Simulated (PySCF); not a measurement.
Gas-phase reaction: 5 CH + CH3 ⇌ 2 C3H4 (allene)

Computed with PySCF (xtb for GFN2) and rigid-rotor harmonic-oscillator thermochemistry at 1 bar. The comparison is the NASA 1993 polynomial table, which mixes measured and estimated data. † marks an energy on the PBE0/def2-TZVP geometry and frequencies; other levels use their own. 6-31G* has spherical d functions here. Open shells (unrestricted): CH (multiplicity 2, electronic degeneracy 4), CH3 (multiplicity 2); the rest are closed-shell singlets. GFN2 has no spin-polarisation term. Spin-orbit splitting is ignored; it lowers the true energy and changes the entropy of CH. B3LYP is the form with VWN-RPA correlation. The harmonic model lacks anharmonicity and excited electronic states, which grow with temperature; levels with a mode under 35 cm⁻¹ are left out. The table's entry may be an old estimate for CH (not checked at source). Warning, spin contamination: CH (B3LYP/def2-TZVP†, PBE/def2-SVP).

log10 K (1 bar standard state):

```tsv
T (K)	table	B3LYP/6-31G*	B3LYP/def2-TZVP†	GFN2-xTB	PBE/def2-SVP
600	206.6	205.8	203.5	252.2	224.2
800	146.4	145.8	144.0	180.7	159.6
1000	110.4	109.8	108.4	137.8	120.9
1600	56.3	55.8	55.1	73.6	63.0
2000	38.4	38.0	37.4	52.3	43.8
```
Ten kJ in ΔG° is worth 0.87 decades in K at 600 K and 0.26 at 2000 K.
